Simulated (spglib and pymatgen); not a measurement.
## Er₆MnSb₂ in P-62m

Space group P-62m (No. 189); a = b = 8.036 Å, c = 4.322 Å, α = β = 90.00°, γ = 120.00°

| atom | site | symmetry | x | y | z |
|---|---|---|---|---|---|
| Er | 3g | m2m | 0.7614 | 0.7614 | 0.5000 |
| Er | 3f | m2m | 0.0000 | 0.5989 | 0.0000 |
| Mn | 1a | -62m | 0.0000 | 0.0000 | 0.0000 |
| Sb | 2d | -6.. | 0.3333 | 0.6667 | 0.5000 |

Problem. Generate every atomic position in the conventional cell.

Solution. 9 atoms, in fractional coordinates:

| atom | x | y | z |
|---|---|---|---|
| Er | 0.0000 | 0.2386 | 0.5000 |
| Er | 0.2386 | 0.0000 | 0.5000 |
| Er | 0.7614 | 0.7614 | 0.5000 |
| Er | 0.0000 | 0.5989 | 0.0000 |
| Er | 0.4011 | 0.4011 | 0.0000 |
| Er | 0.5989 | 0.0000 | 0.0000 |
| Mn | 0.0000 | 0.0000 | 0.0000 |
| Sb | 0.3333 | 0.6667 | 0.5000 |
| Sb | 0.6667 | 0.3333 | 0.5000 |

Coordinates from mp-1205843 of the Materials Project (computed, not measured). Analysis: spglib and pymatgen, 0.01 Å.
